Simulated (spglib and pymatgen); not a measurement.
Simulated powder pattern, Cu Kα1, λ = 1.54056 Å (kinematic, ideal powder, no thermal factors, no anomalous dispersion; the 14 strongest lines at most, above 1 %, up to 2θ = 90°):

```tsv
2θ (°)	I/Imax (%)
9.98	11
24.92	21
26.90	19
32.18	100
39.57	20
40.71	9.2
43.89	41
54.23	5.7
55.45	21
58.07	10
60.56	5.5
61.40	16
73.28	18
80.68	6.7
```

Q: To which candidate does the pattern belong?
A) La(NiGe)2, I4/mmm (No. 139), a = b = 4.1843 Å, c = 9.8816 Å, α = β = γ = 90.00°
B) La2GeI2, R-3m, hexagonal axes (No. 166), a = b = 4.4995 Å, c = 33.3389 Å, α = β = 90.00°, γ = 120.00°
C) La2AsI2, P-3m1 (No. 164), a = b = 4.4176 Å, c = 11.1920 Å, α = β = 90.00°, γ = 120.00°
D) La2Ni2I, P-6m2 (No. 187), a = b = 4.1222 Å, c = 8.8589 Å, α = β = 90.00°, γ = 120.00°

A: D, La2Ni2I, P-6m2 (No. 187), a = b = 4.1222 Å, c = 8.8589 Å, α = β = 90.00°, γ = 120.00°

Other candidates: La(NiGe)2, DFT-relaxed, Materials Project mp-19979; La2AsI2, DFT-relaxed, Materials Project mp-1206607; La2GeI2, DFT-relaxed, Materials Project mp-637213.

Coordinates from mp-1070264 of the Materials Project (computed, not measured). By spglib and pymatgen, symprec 0.01 Å.
